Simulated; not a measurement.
AlF, triplet, at a GFN2-xTB geometry (such geometries of metal compounds can be far from the true shape) (the spin is typed, not shown lowest); BLYP/def2-SVP.

Input for the program:
Input for the program:
```yaml
crystal:
  periodic: [false, false, false]
  atoms:
    - {symbol: Al, position_ang: [-0.00000000, -0.00000000, -0.68863415]}
    - {symbol: F, position_ang: [0.00000000, 0.00000000, 0.99469377]}
basis:
  gaussian:
    orbitals: def2-SVP
hamiltonian:
  xc: blyp
magnetization: {spin_polarized: true, initial_magnetization: 2}
```

Predict the main parts of the log of this run.


```
Functional definition: BLYP
341 factors; their error is unknown
mean field evaluation 1: about -9304.8652 eV, gradient 2.8e1 eV
mean field evaluation 2: about -9244.5998 eV, gradient 1.2e2 eV
mean field evaluation 4: about -9307.4754 eV, gradient 2.5e0 eV
mean field evaluation 8: about -9307.5054 eV, gradient 6.0e-2 eV
mean field evaluation 16: about -9307.4666 eV, gradient 1.2e0 eV
mean field -9307.48104511 eV, -342.0436195705 hartree, gradient 2.1e-5 eV, S^2 2.000641; 1 other end points of the search recorded, 0 dependent functions left out
reference -9307.48126958 eV, -342.0436278197 hartree; 12, 10 occupied and 20, 22 virtual orbitals, 341 factors
Total energy: -9307.48126958 eV, -342.0436278197 hartree
```
